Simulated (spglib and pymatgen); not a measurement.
**Cs3CoF6 in Fm-3m**

Space group Fm-3m (No. 225); a = b = c = 9.2519 Å, α = β = γ = 90.00°

| atom | site | symmetry | x | y | z |
|---|---|---|---|---|---|
| Cs | 8c | -43m | 0.2500 | 0.2500 | 0.2500 |
| Cs | 4b | m-3m | 0.5000 | 0.5000 | 0.5000 |
| Co | 4a | m-3m | 0.0000 | 0.0000 | 0.0000 |
| F | 24e | 4m.m | 0.0000 | 0.0000 | 0.2000 |

### Question
Describe the stacking of atomic layers parallel to (110) and the surface mesh of an ideal cut.

### Answer
Surface mesh 6.542 Å × 9.252 Å, angle 90.0°, area 60.53 Å². The stacking repeats (up to a lateral shift) every 3.271 Å. Layers (atoms within 0.1 Å grouped), per mesh:

| layer | height (Å) | atoms | formal charge | gap to next (Å) |
|---|---|---|---|---|
| 1 | 0.00 | F2 | -2 | 0.65 |
| 2 | 0.65 | F2 | -2 | 1.31 |
| 3 | 1.96 | Cs3 Co F2 | +4 | 1.31 |

With formal charges Cs +1, Co +3, F -1: the layers are charged, but a repeat unit that starts at layer 2 has no dipole, Tasker type II (non-polar for that cut).

Structure: Materials Project mp-1206497, relaxed with DFT. By spglib and pymatgen, symprec 0.01 Å.
